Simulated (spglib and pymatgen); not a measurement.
Simulated powder pattern, Fe Kα, λ = 1.93735 Å (kinematic, ideal powder, no thermal factors, no anomalous dispersion; the 14 strongest lines at most, above 1 %, up to 2θ = 90°):

```json
[
 {"2θ (°)": "20.70", "I/Imax (%)": "4.6"},
 {"2θ (°)": "30.48", "I/Imax (%)": "4.6"},
 {"2θ (°)": "36.26", "I/Imax (%)": "2.7"},
 {"2θ (°)": "42.12", "I/Imax (%)": "25"},
 {"2θ (°)": "45.15", "I/Imax (%)": "27"},
 {"2θ (°)": "48.08", "I/Imax (%)": "100"},
 {"2θ (°)": "50.15", "I/Imax (%)": "1.1"},
 {"2θ (°)": "59.23", "I/Imax (%)": "1.6"},
 {"2θ (°)": "61.68", "I/Imax (%)": "3.1"},
 {"2θ (°)": "63.45", "I/Imax (%)": "14"},
 {"2θ (°)": "76.98", "I/Imax (%)": "16"},
 {"2θ (°)": "85.49", "I/Imax (%)": "19"}
]
```

Question: Pick the candidate that matches the pattern.
A) Sc3Ga2, I4/mcm (No. 140), a = b = 10.8353 Å, c = 13.9071 Å, α = β = γ = 90.00°
B) Sc3Ga, P6₃/mmc (No. 194), a = b = 6.2255 Å, c = 5.0470 Å, α = β = 90.00°, γ = 120.00°
C) Mg2Sc, C2/m (No. 12), a = 11.8338 Å, b = 3.1938 Å, c = 7.6601 Å, α = γ = 90.00°, β = 104.69°
D) Mg5Sc, Amm2 (No. 38), a = 5.1617 Å, b = 3.2838 Å, c = 16.2533 Å, α = β = γ = 90.00°

Answer: B, Sc3Ga, P6₃/mmc (No. 194), a = b = 6.2255 Å, c = 5.0470 Å, α = β = 90.00°, γ = 120.00°

Other candidates: Sc3Ga2, DFT-relaxed, Materials Project mp-30666; Mg5Sc, DFT-relaxed, Materials Project mp-1185829; Mg2Sc, DFT-relaxed, Materials Project mp-1185777.

The structure is the DFT-relaxed one (GGA, GGA+U or r2SCAN) of Materials Project entry mp-1186968. (spglib and pymatgen; tolerance 0.01 Å.)
